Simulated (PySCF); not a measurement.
Gas-phase reaction: 2 AlCl2OH + 2 AlH2Cl → 2 AlCl3.H2O + H2 + 2 Al

Computed with PySCF (xtb for GFN2) and rigid-rotor harmonic-oscillator thermochemistry at 1 bar. † marks an energy on the PBE0/def2-TZVP geometry and frequencies; other levels use their own. CCSD(T) freezes the core. 6-31G* has spherical d functions here. Open shells (unrestricted): Al (multiplicity 2, electronic degeneracy 6); the rest are closed-shell singlets. GFN2 has no spin-polarisation term. Spin-orbit splitting is ignored; it lowers the true energy and changes the entropy of Al. Adducts (AlCl3.H2O) have no counterpoise correction, and HF, PBE, BLYP, B3LYP and PBE0 lack dispersion. AlCl2OH, AlH2Cl, AlCl3.H2O: computed as isolated molecules; such fragments, hydroxides, amides, oligomers or adducts are transient or little studied in the gas. CCSD(T) isn't extrapolated to the basis-set limit; its ΔH°(298 K) is 412.9 kJ in def2-SVP and 456.9 kJ in def2-TZVPP. The harmonic model lacks anharmonicity and excited electronic states, which grow with temperature; levels with a mode under 35 cm⁻¹ are left out. Soft modes under 120 cm⁻¹ make the harmonic entropy rough for AlCl3.H2O. Warning, point group unlike the PBE0 one: AlCl2OH (GFN2-xTB).

ΔH° and ΔS° at 298 K: CCSD(T)/def2-SVP† 413 kJ, 62 J/K; CCSD(T)/def2-TZVPP† 457 kJ, 62 J/K; GFN2-xTB 1237 kJ, 110 J/K; HF/6-31G* 390 kJ, 62 J/K; HF/def2-TZVP† 423 kJ, 62 J/K.

With the heat capacities included, give log10 K (1 bar) at 500, 800, 1000, 1400, 2500 K from CCSD(T)/def2-SVP†, CCSD(T)/def2-TZVPP†, GFN2-xTB, HF/6-31G*, HF/def2-TZVP†.


```json
[
 {"T (K)": "500", "CCSD(T)/def2-SVP†": "-39.7", "CCSD(T)/def2-TZVPP†": "-44.3", "GFN2-xTB": "-123.3", "HF/6-31G*": "-37.3", "HF/def2-TZVP†": "-40.8"},
 {"T (K)": "800", "CCSD(T)/def2-SVP†": "-23.3", "CCSD(T)/def2-TZVPP†": "-26.2", "GFN2-xTB": "-74.5", "HF/6-31G*": "-21.8", "HF/def2-TZVP†": "-24.0"},
 {"T (K)": "1000", "CCSD(T)/def2-SVP†": "-17.8", "CCSD(T)/def2-TZVPP†": "-20.1", "GFN2-xTB": "-58.2", "HF/6-31G*": "-16.5", "HF/def2-TZVP†": "-18.3"},
 {"T (K)": "1400", "CCSD(T)/def2-SVP†": "-11.5", "CCSD(T)/def2-TZVPP†": "-13.1", "GFN2-xTB": "-39.5", "HF/6-31G*": "-10.5", "HF/def2-TZVP†": "-11.8"},
 {"T (K)": "2500", "CCSD(T)/def2-SVP†": "-4.5", "CCSD(T)/def2-TZVPP†": "-5.4", "GFN2-xTB": "-18.9", "HF/6-31G*": "-3.9", "HF/def2-TZVP†": "-4.7"}
]
```
